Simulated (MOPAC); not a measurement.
MOPAC input (PM3):

```
PM3 1SCF GEO-OK AUX(PRECISION=9) THREADS=1
C2H2ClF3

C    -0.74683800 1   -0.53630000 1   -0.36925800 1
C     0.72524700 1   -0.23913100 1   -0.16123600 1
F     1.08082500 1    0.95417200 1   -0.65747400 1
F     1.45009300 1   -1.18144500 1   -0.80347800 1
F     1.07505300 1   -0.27012900 1    1.13233800 1
Cl   -1.78840800 1    0.65674800 1    0.44347400 1
H    -0.96299800 1   -1.52088400 1    0.03624000 1
H    -0.95825400 1   -0.51463100 1   -1.43480700 1
```

From the output:

```
                                                       MOPAC v23.2.5 Linux

          FINAL HEAT OF FORMATION =       -168.24182 KCAL/MOL =    -703.92378 KJ/MOL

          COSMO AREA              =        117.79 SQUARE ANGSTROMS
          COSMO VOLUME            =        106.09 CUBIC ANGSTROMS

          IONIZATION POTENTIAL    =         11.013469 EV
          HOMO LUMO ENERGIES (EV) =        -11.013  0.207
          NO. OF FILLED LEVELS    =         19
          MOLECULAR WEIGHT        =        118.4860         POINT GROUP:  Cs

          MOLECULAR DIMENSIONS (Angstroms)

            Atom       Atom       Distance
           Cl     6    F     4     3.92705
            H     8    F     5     3.19782
            F     3    H     7     3.10685

          SCF CALCULATIONS        =          1

   ATOM   CHEMICAL          X               Y               Z
  NUMBER   SYMBOL      (ANGSTROMS)     (ANGSTROMS)     (ANGSTROMS)

     1       C         -0.74683800  *  -0.53630000  *  -0.36925800  *
     2       C          0.72524700  *  -0.23913100  *  -0.16123600  *
     3       F          1.08082500  *   0.95417200  *  -0.65747400  *
     4       F          1.45009300  *  -1.18144500  *  -0.80347800  *
     5       F          1.07505300  *  -0.27012900  *   1.13233800  *
     6      Cl         -1.78840800  *   0.65674800  *   0.44347400  *
     7       H         -0.96299800  *  -1.52088400  *   0.03624000  *
     8       H         -0.95825400  *  -0.51463100  *  -1.43480700  *

                             CARTESIAN COORDINATES

   1    C       -0.746838000    -0.536300000    -0.369258000
   2    C        0.725247000    -0.239131000    -0.161236000
   3    F        1.080825000     0.954172000    -0.657474000
   4    F        1.450093000    -1.181445000    -0.803478000
   5    F        1.075053000    -0.270129000     1.132338000
   6   Cl       -1.788408000     0.656748000     0.443474000
   7    H       -0.962998000    -1.520884000     0.036240000
   8    H       -0.958254000    -0.514631000    -1.434807000

           Empirical Formula: C2 H2 F3 Cl  =     8 atoms

      MOLECULAR POINT GROUP   :   Cs

                  EIGENVALUES
 -55.60847 -35.36685 -27.07734 -25.15294 -24.91069 -19.79999 -19.60831 -19.35617
 -19.32608 -17.44615 -17.40526 -16.73076 -16.42819 -16.39363 -15.54410 -14.91474
 -14.34314 -11.12502 -11.01347   0.20708   1.03665   2.18735   2.22119   2.55562
   3.00709   3.19602

              NET ATOMIC CHARGES AND DIPOLE CONTRIBUTIONS

  ATOM NO.   TYPE          CHARGE      No. of ELECS.   s-Pop       p-Pop
    1          C          -0.188447        4.1884     1.20042     2.98802
    2          C           0.344041        3.6560     1.16501     2.49095
    3          F          -0.121973        7.1220     1.76307     5.35890
    4          F          -0.134168        7.1342     1.77187     5.36230
    5          F          -0.121972        7.1220     1.76307     5.35890
    6         Cl           0.022014        6.9780     1.98341     4.99457
    7          H           0.100253        0.8997     0.89975
    8          H           0.100253        0.8997     0.89975
 DIPOLE           X         Y         Z       TOTAL
 POINT-CHG.    -1.437    -0.460    -0.319     1.542
 HYBRID         0.082    -0.448    -0.306     0.549
 SUM           -1.355    -0.908    -0.626     1.747

          ATOMIC ORBITAL ELECTRON POPULATIONS

     Atom    s        px        py        pz
    1  C   1.20042   0.92783   1.01354   1.04665
    2  C   1.16501   0.90234   0.79480   0.79381
    3  F   1.76307   1.93701   1.52869   1.89320
    4  F   1.77187   1.81976   1.69772   1.84481
    5  F   1.76307   1.93828   1.97021   1.45040
    6 Cl   1.98341   1.64463   1.55721   1.79273
    7  H   0.89975
    8  H   0.89975

 **********************
 *                    *
 * JOB ENDED NORMALLY *
 *                    *
 **********************

 == MOPAC DONE ==
```

The geometry given is a B3LYP-D3(BJ)/def2-TZVP minimum.
